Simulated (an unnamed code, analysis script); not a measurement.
**Integrating the holding field of Pt**

For Pt, rebuild E(M) from the holding fields alone, and find where a free run should settle.

Method: PBE, PAW set soft_1, in the unnamed code.

## Step 1: Set-up

It takes space group Fm-3m (No. 225, cubic). Conventional cell: a = 3.922 Å, b = 3.922 Å, c = 3.922 Å, α = 90.00°, β = 90.00°, γ = 90.00°. Pt has 12 Pt at 2.77 Å nearest.

## Step 2: One of the runs

input.yaml reads:

```yaml
crystal:
  lattice:
    - [0.0, 1.9609, 1.9609]
    - [1.9609, 0.0, 1.9609]
    - [1.9609, 1.9609, 0.0]
  atoms:
    - { symbol: Pt, position: [0.0, 0.0, 0.0], spin: 0.1 }
magnetization:
  spin_polarized: true
  initial_magnetization: 0.1
  spin_locking: { lock_magnetization: hard }
kpoints:
  mp_grid: { grid: [17, 17, 17] }
hamiltonian:
  xc: pbe
  pseudopotentials: { kind: paw, paw: { folder: soft_1 } }
scf:
  occupations: { method: fermi_dirac, width: 0.05 }
  max_iter: 120
  convergence: { dr2_threshold: 1.0e-08 }
  lower_state_search: "off"
basis:
  ecutwfc: 420.0
```

Started as:

```console
$ dft run input.yaml --threads 1 --pin off --max-ram 2560MiB --backend cpu --events-out ev --progress --plain --runs-dir out
```

Numbers of over 12 decimals in the logs are rounded to 6 here.

The log of the run:

```text
Engine: dft, aarch64-unknown-linux-gnu
Pseudopotentials: kind: paw
Pseudopotential: Pt, paw, valence charge 18, recommended cutoff 420 eV (normal), soft_1/Pt.paw
Functional definition: PBE
  parameter kappa = 0.804
  parameter beta = 0.066725
  exchange = pbe_x(kappa = kappa, mu = beta*pi^2/3)
  correlation = pbe_c(beta = beta)
Crystal: 1 atoms, lattice volume = 15.080 Å³
[...]
E_nonlocal   = 203.841550
  E_hartree    = 541.904163
  E_xc         = -232.611664
  E_vxc        = -271.779732  (∫ρ·V_xc dr)
  E_paw        = -9483.873940  (= ΣΔE_a)
  E_vpaw       = -317.512384  (= ΣTr[D̂ρ^β])
  E_aug_tail   = 0.001115  (compensation charges beyond the density's cutoff)
  E_ewald      = -2727.141345
  E_smearing   = -0.014186  (= −TS)
  E_closure    = 0.000000  (closes the sum)
  Σ components = -12524.700385   (vs F -12524.700385, Δ=0.00e0)
[key lines of the parts left out:]
SCF converged after 8 iterations
Magnetization: 0.1000 μB (9.0500 up, 8.9500 down)
Free energy (F): -12524.700385 eV
Fermi energy:    23.403786 (↑ 23.419591, ↓ 23.387982) eV
```

It took 3 s on 1 thread of Arm Neoverse V2, shared host; peak memory 0.26 GiB.

## Step 3: The table

The runs differ in the fixed total moment M alone. Energies count from a run without spin. The field is B = (E_F↑ − E_F↓)/2μB.

| M (μB a cell) | E (meV a cell) | B (T) |
| --- | --- | --- |
| 0.1 | 0.75 | 273 |
| 0.2 | 3.45 | 684 |
| 0.3 | ? | 1169 |
| 0.4 | 17.17 | 1758 |
| 0.5 | 29.48 | 2491 |
| 0.6 | 46.01 | 3264 |
| 0.7 | 68.76 | 5002 |
| 0.8 | 119.51 | 10941 |
| 0.9 | 188.52 | 12960 |

Wanted: E at M = 0.3 μB.

## Step 4: The relation

Moving δN electrons from the down to the up channel costs (E_F↑ − E_F↓) δN and raises M by 2 μB δN, so dE/dM = (E_F↑ − E_F↓)/2μB = B, and one tesla is 0.05788 meV per μB. Between neighbours the trapezoid rule gives ΔE ≈ ½ (B₁ + B₂) ΔM × 0.05788:

| from M | to M | ΔE by the rule (meV) | ΔE of the runs (meV) |
| --- | --- | --- | --- |
| 0.1 | 0.2 | 2.77 | 2.70 |
| 0.2 | 0.3 | 5.36 | ? |
| 0.3 | 0.4 | 8.47 | ? |
| 0.4 | 0.5 | 12.30 | 12.31 |
| 0.5 | 0.6 | 16.65 | 16.52 |
| 0.6 | 0.7 | 23.92 | 22.76 |
| 0.7 | 0.8 | 46.14 | 50.75 |
| 0.8 | 0.9 | 69.18 | 69.01 |

So E(0.3) ≈ 3.45 + ½ × (684 + 1169) × 0.1 × 0.05788 = 8.810 meV.

## Step 5: What came out

| Property | Result |
| --- | --- |
| predicted energy | 8.81 meV |
| computed energy | 8.80 meV |

The rule predicts 8.810 meV, and the run gave 8.800 meV; the trapezoid rule takes B as linear between the points. The field is positive throughout, so E rises with M over the whole range and no moment in it is held without a field. Only parallel starts were used; spin–orbit coupling and spin fluctuations are left out. Energies are free energies at a smearing of 0.05 eV, and with partly filled levels differences shift, at times strongly, as the smearing goes to zero. In doubt: the program's search for lower states was switched off, so a lower magnetic state than those reached may exist.

[Logs and program files are shortened in this print: banners, set-up blocks, solver, clock and traceback lines can be left out without a mark of their own.]

[Logs are printed without paths, hosts, clocks, repeated set-up lines and the standing remarks that a program may print on its own settings, such as how far it seeks lower states.]

[Hosts, paths, dates, database ids (printed as entryN), source tags and the programs' standing remarks are cut or masked in the printed files.]
